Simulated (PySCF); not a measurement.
Gas-phase reaction: 4 H3SiCCH = 4 SiH + C3H7 (n-propyl) + 5 CH

Method: PySCF energies (xtb for GFN2) plus ideal-gas RRHO corrections (1 bar). † marks an energy on the PBE0/def2-TZVP geometry and frequencies; other levels use their own. 6-31G* has spherical d functions here. Open shells (unrestricted): SiH (multiplicity 2, electronic degeneracy 4), C3H7 (n-propyl) (multiplicity 2), CH (multiplicity 2, electronic degeneracy 4); the rest are closed-shell singlets. GFN2 has no spin-polarisation term. Spin-orbit splitting is ignored; it lowers the true energy and changes the entropy of SiH, CH. B3LYP is the form with VWN-RPA correlation. No R ln 2 is added for the mirror-image form of C3H7 (n-propyl). The harmonic model lacks anharmonicity and excited electronic states, which grow with temperature; levels with a mode under 35 cm⁻¹ are left out. Internal rotation in C3H7 (n-propyl) is treated as a harmonic vibration of one conformer, which makes the entropy rough. Warning, point group unlike the PBE0 one: C3H7 (n-propyl) (GFN2-xTB). Warning, spin contamination: CH (B3LYP/def2-TZVP†, M06-2X/def2-TZVP†, PBE/def2-TZVP†).

ΔH° and ΔS° at 298 K: B3LYP/6-31G* 3455 kJ, 924 J/K; B3LYP/def2-TZVP† 3514 kJ, 924 J/K; GFN2-xTB 4168 kJ, 910 J/K; M06-2X/def2-TZVP† 3623 kJ, 924 J/K; PBE/def2-TZVP† 3661 kJ, 924 J/K.

### Question
With the heat capacities included, give log10 K (1 bar) at 600, 1200, 1400, 1800, 2000 K from B3LYP/6-31G*, B3LYP/def2-TZVP†, GFN2-xTB, M06-2X/def2-TZVP†, PBE/def2-TZVP†.

### Answer
| T (K) | B3LYP/6-31G* | B3LYP/def2-TZVP† | GFN2-xTB | M06-2X/def2-TZVP† | PBE/def2-TZVP† |
|---|---|---|---|---|---|
| 600 | -252.4 | -257.5 | -315.3 | -267.0 | -270.2 |
| 1200 | -102.3 | -104.8 | -134.5 | -109.6 | -111.2 |
| 1400 | -81.0 | -83.2 | -108.8 | -87.2 | -88.6 |
| 1800 | -52.7 | -54.4 | -74.7 | -57.6 | -58.7 |
| 2000 | -42.9 | -44.4 | -62.8 | -47.3 | -48.2 |
